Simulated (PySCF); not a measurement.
Gas-phase reaction: InH + 2 OH = InH3 + O2

Energies from PySCF, thermal terms from the rigid-rotor harmonic-oscillator model, ideal gas at 1 bar. † marks an energy on the PBE0/def2-TZVP geometry and frequencies; other levels use their own. CCSD(T) freezes the core. Open shells (unrestricted): OH (multiplicity 2), O2 (multiplicity 3); the rest are closed-shell singlets. Spin-orbit splitting is ignored; it lowers the true energy and changes the entropy of OH. In: scalar-relativistic def2 core potential, no spin-orbit coupling. InH, InH3: computed as isolated molecules; such fragments, hydroxides, amides, oligomers or adducts are transient or little studied in the gas. CCSD(T) isn't extrapolated to the basis-set limit.

CCSD(T)/def2-SVP† gives ΔH°(298 K) = -97 kJ.

### Question
What do CCSD(T)/def2-TZVPP†, PBE/def2-SVP, r2SCAN/def2-TZVP† give?

### Answer
CCSD(T)/def2-TZVPP†: -79 kJ; PBE/def2-SVP: -177 kJ; r2SCAN/def2-TZVP†: -120 kJ. For scale, ΔH°(298 K) is -97 kJ at this level, -107 kJ at ωB97M-V/def2-TZVP†, and runs from -228 to 53 kJ over the 18 levels computed.
